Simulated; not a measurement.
# Random alloy of the wurtzite AlN-BN line, x = 0.1667 (72 atoms): relaxation and levels of theory

Which bonds does the relaxation leave, and how do the Kohn-Sham gap, forces and pressure change with k-mesh and functional?

Calculated with an electronic-structure code: Kohn-Sham DFT, PBE, PAW (set soft_2), plane waves; cutoff 420 eV, k-mesh 2×2×2, fermi-dirac smearing of 0.025 eV.

**The cell**

The cell holds 72 atoms: 30 Al, 36 N and 6 B. Cell: a = 9.104 Å, b = 9.104 Å, c = 9.776 Å, α = 90.0°, β = 90.0°, γ = 120.0°. It derives from AlN (wurtzite AlN-BN) and BN, repeated 3×3×2. Wurtzite AlN-BN: 72 atoms, 6 of 36 Al sites given to B at random, cell and internal coordinates interpolated linearly between the end members (Vegard's rule); not relaxed, displaced by a Gaussian of 0.02 Å. Lattice constants are starting values near those of PBE.

Cell and atoms were relaxed with PBE. The walk converged after 6 steps by the program's count, with a largest force component of 0.00497 eV/Å; it began at an r.m.s. force component of 1.2 eV/Å. The edges went from 9.104, 9.104, 9.776 to 9.144, 9.141, 9.749 Å, and the volume from 9.747 to 9.789 Å³ an atom (+0.4 %).

The input of the reference single point:

```yaml
crystal:
  lattice:
    - [9.14366, -0.00923, 0.00903]
    - [-4.57983, 7.91093, -0.00957]
    - [0.00969, -0.00627, 9.74931]
  atoms:
    - { symbol: Al, position: [0.99926, 0.00459, 0.0138] }
    - { symbol: "N", position: [0.109, 0.22632, 0.08517] }
    - { symbol: B, position: [0.10518, 0.22149, 0.24935] }
    - { symbol: "N", position: [0.98969, 0.01189, 0.29475] }
    [... 66 atom lines left out ...]
    - { symbol: Al, position: [0.77361, 0.88918, 0.75142] }
    - { symbol: "N", position: [0.66555, 0.66793, 0.81297] }
kpoints:
  mp_grid: { grid: [2, 2, 2] }
hamiltonian:
  xc: pbe
scf:
  occupations: { method: fermi_dirac, width: 0.025 }
output:
  forces: true
  stress: true
  populations: true
  dos:
    method: { smearing: { sigma: 0.08 } }
    de: 0.05
    projected: { site_lists: { Al: [Al], B: [B], "N": ["N"] } }
  eigenvalues: true
  write_density: true
  write_potential: true
  volumetric_format: npy
```

**Bonds after relaxation**

Bonds by pair of elements; cutoffs follow the first minimum of g(r), held within bounds set by covalent radii, and pairs that aren't listed don't count as bonded:

```
pair A-B  cutoff (Å)  bonds  mean length (Å)  spread (Å)  shortest (Å)  B about A  A about B
    N-Al        2.33    120             1.90        0.03          1.83       3.33          4
     N-B        1.89     24             1.67       0.055          1.57      0.667          4
```

How many atoms have how many bonded neighbours:

```
element  mean   4
     Al     4  30
      B     4   6
      N     4  36
```

**Levels of theory**

Single points at the relaxed geometry:

| functional | k-mesh | Kohn-Sham gap (eV) | pressure (GPa) | r.m.s. force component (eV/Å) | SCF cycles | time |
| --- | --- | --- | --- | --- | --- | --- |
| PBE | 2×2×2 | 4.050 | 0.00 | 0.001 | 8 | 41 s |
| PBE | 3×3×3 | 4.051 | 0.01 | 0.002 | 8 | 2.1 min |
| PBE | 1×1×1 | 4.015 | 0.06 | 0.056 | 8 | 4.8 s |
| HSE06 | 1×1×1 | 5.366 | -5.65 | 0.068 | 16 | 65 s |
| r2SCAN | 2×2×2 | 4.632 | -4.66 | 0.072 | 8 | 77 s |
| PBEsol | 2×2×2 | 3.979 | -3.69 | 0.018 | 8 | 40 s |

The gap is that between the highest filled and lowest empty Kohn-Sham level on the run's k-points. Cutoffs: 420 eV for PBE, HSE06 and PBEsol; 500 eV for r2SCAN. Times come from shared hosts and are rough.

**Findings**

The Kohn-Sham gap is 4.05 eV with PBE on the 2×2×2 mesh and 4.05 eV on 3×3×3. On the 1×1×1 mesh HSE06 changes the gap by +1.35 eV against PBE. Carrying that shift over to the 3×3×3 mesh gives 4.05 + 1.35 = 5.40 eV, an estimate that takes the shift to be alike at all k-points. On the reference's mesh the gap changes with r2SCAN by +0.58 eV and PBEsol by -0.07 eV. Against the reference the pressure changes with r2SCAN by -4.7 GPa and PBEsol by -3.7 GPa; a negative change means a smaller volume than PBE would take. The denser mesh moves the energy by -0.4 meV/atom and the pressure by +0.00 GPa.

Limits: All single points share the geometry relaxed with PBE. One random arrangement of the atoms on their sites. In some runs the program notes that the exchange threshold is loose for the stress and the SCF threshold is loose for the stress.

Wall times in the study that this comes from, which may hold more runs than are used here (Al5BN6, 72 atoms), all on 4 threads of Arm Neoverse V2, shared host:

| run | level | k-mesh | cutoff | wall time |
| --- | --- | --- | --- | --- |
| SCF | PBE | 2×2×2 | 420 eV | 17 s |
| cell relaxation | PBE | 2×2×2 | 420 eV | 2.6 min |
| SCF and DOS | PBE | 2×2×2 | 420 eV | 41 s |
| SCF and DOS | PBE | 3×3×3 | 420 eV | 2.1 min |
| SCF and DOS | PBE | 1×1×1 | 420 eV | 4.8 s |
| SCF and DOS | HSE06 | 1×1×1 | 420 eV | 65 s |
| SCF and DOS | r2SCAN | 2×2×2 | 500 eV | 77 s |
| SCF and DOS | PBEsol | 2×2×2 | 420 eV | 40 s |

[Logs are printed without paths, hosts, clocks, repeated set-up lines and the standing remarks that a program may print on its own settings, such as how far it seeks lower states.]

[Hosts, paths, dates, database ids (printed as entryN), source tags and the programs' standing remarks are cut or masked in the printed files.]
